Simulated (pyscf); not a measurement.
Structures and frequencies: ωB97X-D3(BJ)/def2-SVP in PySCF.

Task: For `[SiH3][Si]([SiH3])([Cl])[GeH3]` + `[Cl][BH][Cl]` → `[SiH3][SiH]([SiH3])[GeH3]` + `[Cl][B]([Cl])[Cl]`, a four-centre exchange (singlet surface; Cl–Si, B–H broken, H–Si, B–Cl formed), PBE/def2-TZVP gives ΔE‡ = 23.3 kcal/mol and ΔE = +1.2 kcal/mol (zero: the separated reactants). In which direction and how far do B3LYP-D3(BJ)/def2-TZVP, M06-2X/def2-TZVP, ωB97M-D3(BJ)/def2-TZVP move these?

Result: B3LYP-D3(BJ): ΔE‡ = 24.1 kcal/mol, ΔE = +3.9 kcal/mol; M06-2X: ΔE‡ = 23.1 kcal/mol, ΔE = +3.9 kcal/mol; ωB97M-D3(BJ): ΔE‡ = 23.7 kcal/mol, ΔE = +2.8 kcal/mol. PBE's barrier lies among them. Its reaction energy lies under all of them, by 1.6 to 2.7 kcal/mol. On the reactant side the descent ends in a complex, 4.0 kcal/mol under the separated species and 25.5 kcal/mol under the saddle at ωB97X-D3(BJ)/def2-TZVP. On the product side the descent ends in a complex, 4.1 kcal/mol under the separated species and 21.5 kcal/mol under the saddle at ωB97X-D3(BJ)/def2-TZVP. At ωB97X-D3(BJ)/def2-TZVP the barrier from the zero used here is 21.5 kcal/mol. This is the saddle that the search found; another between the same sides may lie lower. Elements up to Kr have no core potential and no relativistic terms here.
